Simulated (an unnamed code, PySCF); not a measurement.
Spin states of HORu (SMILES [OH][Ru]), each relaxed with B3LYP-D3(BJ)/def2-TZVP.
State 1 (charge 0, multiplicity 4):
```xyz
3

Ru    -0.918    -0.682    -0.892
O      0.305    -0.097     0.442
H      0.580     0.826     0.380
```
State 2 (charge 0, multiplicity 6):
```json
[
 {"atom": "Ru", "x (Å)": "-0.9757", "y (Å)": "-0.7859", "z (Å)": "-0.9196"},
 {"atom": "O", "x (Å)": "0.2663", "y (Å)": "-0.0136", "z (Å)": "0.3528"},
 {"atom": "H", "x (Å)": "0.6762", "y (Å)": "0.8468", "z (Å)": "0.4965"}
]
```

Singlets are restricted, other states unrestricted; no spin–orbit coupling, no relativity up to Kr; see below for the cores. The largest T1 diagnostic is 0.060.

Codes used: unnamed code (Gaussian basis) for Hartree–Fock, density functionals and correlated methods; PySCF for the dispersion terms. Each number belongs to the level named beside it. In def2 rows elements past Kr take small-core potentials, without spin–orbit coupling.

```csv
level,energy of the multiplicity-6 state less that of the multiplicity-4 state (kcal/mol)
PBE-D3(BJ)/def2-TZVPP,13.81
BLYP/def2-TZVPP,16.79
BLYP-D3(BJ)/def2-TZVPP,16.81
BLYP-D4/def2-TZVPP,16.82
r2SCAN-D4/def2-TZVPP,5.98
B97M-V/def2-TZVPP,9.77
B3LYP-D4/def2-TZVPP,13.69
BHLYP-D4/def2-TZVPP,8.77
wB97X-V/def2-TZVPP,…
```

Q: What belongs in the gaps?

A: 
- wB97X-V/def2-TZVPP, energy of the multiplicity-6 state less that of the multiplicity-4 state (kcal/mol): 14.98

The unnamed code is a quantum-chemistry and plane-wave program.
